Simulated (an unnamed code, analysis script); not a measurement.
## MnS (Browneite): exchange from canting in a field, by hand

How strongly are the opposed sublattices of MnS (Browneite) coupled? Work it out from the canting at one field.

Method: PBEsol with U = 4 eV on Mn d (ortho-atomic projectors), PAW set soft_1 (files made for PBE), in the unnamed code.

### 1. The structure

The structure is cubic, space group F-43m (No. 216). The conventional cell has a = 5.600 Å, b = 5.600 Å, c = 5.600 Å, α = 90.00°, β = 90.00°, γ = 90.00°. Nearest to Mn lie 4 S at 2.42 Å. Nearest to S lie 4 Mn at 2.42 Å. Farther neighbours and most contacts between anions are not listed.

The cell of this run holds 4 atoms, 2 of them with a starting moment; values «a cell» refer to the cell of the run in question.

### 2. One of the runs

Contents of input.yaml:

```yaml
crystal:
  lattice:
    - [0.0, 2.8, 2.8]
    - [5.6, 0.0, 5.6]
    - [5.6, 2.8, 2.8]
  atoms:
    - { symbol: Mn, position: [0.0, 0.0, 0.0], spin: 4.27, spin_axis: [0.039968, 0.0, 0.999201] }
    - { symbol: Mn, position: [0.0, 0.5, 0.0], spin: 4.27, spin_axis: [0.039968, 0.0, -0.999201] }
    - { symbol: S, position: [0.25, 0.0, 0.25] }
    - { symbol: S, position: [0.25, 0.5, 0.25] }
kpoints:
  mp_grid: { grid: [5, 5, 5] }
hamiltonian:
  xc: pbesol
  hubbard:
    projectors: ortho-atomic
    sites: [{ species: Mn, l: d, u_eff: 4.0 }]
  pseudopotentials: { kind: paw, paw: { folder: soft_1 }, xc_functional: pbe }
scf:
  occupations: { method: fermi_dirac, width: 0.05 }
  max_iter: 120
  convergence: { dr2_threshold: 1.0e-09 }
basis:
  ecutwfc: 420.0
magnetization:
  noncollinear: true
  magnetic_field: [200.0, 0.0, 0.0]
checkpoint:
  read: start
```

On the command line:

```
$ dft run input.yaml --threads 1 --pin off --max-ram 2560MiB --backend cpu --events-out ev --progress --plain --runs-dir out
```

Numbers of over 12 decimals in the logs are rounded to 6 here.

Log:

```text
Warning: checkpoint.read: spin treatment differs: saved collinear, current noncollinear; the saved charge density seeds this run and the saved magnetisation is not carried: the magnetisation starts from this deck's starting moments; the saved density holds an absolute magnetisation of 9.6e0 μB; saved orbitals, DFT+U occupations, PAW projector densities and the kinetic-energy density are not carried
[...]
Σ components = -9507.411793   (vs F -9507.411793, Δ=0.00e0)
--- Hubbard shell moments (per corrected site; Tr N, ν in electrons; μ in μ_B) ---
  shell 0: Tr N=5.2843  μ_S=(+1.4198, +0.0000, +4.4174)  μ_L=(+0.0000, +0.0000, +0.0000)  μ=(+1.4198, +0.0000, +4.4174)  ν=0.0083 along (+0.306, -0.000, +0.952)
  shell 1: Tr N=5.2843  μ_S=(+1.4198, -0.0000, -4.4174)  μ_L=(+0.0000, +0.0000, -0.0000)  μ=(+1.4198, +0.0000, -4.4174)  ν=0.0083 along (+0.306, +0.000, -0.952)
Occupation matrices written to <dir>
[key lines of the parts left out:]
SCF converged after 28 iterations
Magnetization: |M| = 3.0143 μB,  M = (+3.0143, -0.0000, -0.0000) μB
Free energy (F): -9507.411793 eV
Fermi energy:    7.385161 eV
```

Elapsed: 1.9 min, on 1 thread of Arm Neoverse V2, shared host; peak memory 0.65 GiB.

### 3. The results

The cell holds 2 magnetic atoms in two opposed sublattices. The runs differ in the field along x, and energies include the Zeeman term.

| B (T) | canting φ (°) | M_x (μB a cell) | E − E(200 T) (meV a cell) |
| --- | --- | --- | --- |
| 200 | 17.88 | 3.014 | 0.00 |
| 500 | ? | ? | ? |
| 1200 | 90.00 | 10.000 | -475.67 |

Wanted: canting and energy at 500 T.

### 4. The model

Let both sublattices cant by φ towards the field, so e_A·e_B = −cos 2φ. With E = −Σ J e·e over ordered pairs and J_AB < 0 the sum of one atom's couplings to the other sublattice, the energy an atom is −|J_AB| cos 2φ − μ B sin φ, up to a constant. Setting its slope to zero gives sin φ = μB/(4|J_AB|). The moment that turns with an atom is μ = M_x/(n sin φ) = 3.014/(2 × 0.3069) = 4.91 μB, and one μB·T is 0.05788 meV. So |J_AB| = 4.91 × 200 × 0.05788/(4 × 0.3069) = 46.3 meV.

Since sin φ is proportional to B, at 500 T sin φ = 0.3069 × 500/200 = 0.7674, or φ = 50.1°. Saturation comes at B = 200/0.3069 = 652 T.

Below saturation M_x = χB with χ = 3.014/200 μB/T, and dE/dB = −M_x gives E = −½χB². Between the two fields that is −½ × 3.014/200 × (500² − 200²) × 0.05788 = -91.6 meV.

### 5. What came out

- |J_AB|: 46.3 meV
- saturation field of the model: 652 T
- predicted at 500 T: 50.1°, -91.6 meV
- computed at 500 T: 46.6°, -89.5 meV

What this shows: The model predicts 50.1° and -91.6 meV, and the run gave 46.6° and -89.5 meV. At 1200 T, over the model's saturation field, the run gave 90.0°. The site moment inside the sphere is 4.28 μB, against μ = 4.91 μB for all that turns with the atom. In this model the parallel state lies 2|J_AB| = 92.6 meV an atom above the opposed one. Spin–orbit coupling is switched off, so there is no anisotropy, and the real order can need a larger cell.

[Logs and program files are shortened in this print: banners, set-up blocks, solver, clock and traceback lines can be left out without a mark of their own.]

[Logs are printed without paths, hosts, clocks, repeated set-up lines and the standing remarks that a program may print on its own settings, such as how far it seeks lower states.]

[Hosts, paths, dates, database ids (printed as entryN), source tags and the programs' standing remarks are cut or masked in the printed files.]
